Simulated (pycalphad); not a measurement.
Computed with pycalphad from the COST 507 light-alloy database (1999), at 1 atm. These are 1990s assessments: newer ones move some temperatures and phases. Amounts are mole fractions of atoms.

Question: Give the equilibrium state of Al-7.04W (at.%) at 1475 K.

Answer: LIQUID, fraction 0.774, with 3.3 W at.%; AL4W, fraction 0.226, with 20.0 W at.%.

Question: Give the equilibrium state of Al-7.04W (at.%) at 725 K.

Answer: 
```
T = 725.00 K, P = 101325 Pa, N = 1 mol of atoms
G = -30273 J/mol, H = 7112 J/mol, S = 51.57 J/(mol K)  (SER reference)
chemical potentials (J/mol): Al -26160, W -84592
phase             fraction      x(Al)       x(W)
AL12W               0.9152     0.9231     0.0769
FCC_A1              0.0848     1.0000   4.25e-05
```

Database names, with the compositions (at.%) that they take in these runs: AL4W: Al 80 W 20; AL12W: Al 92 W 8. FCC_A1 is fcc.
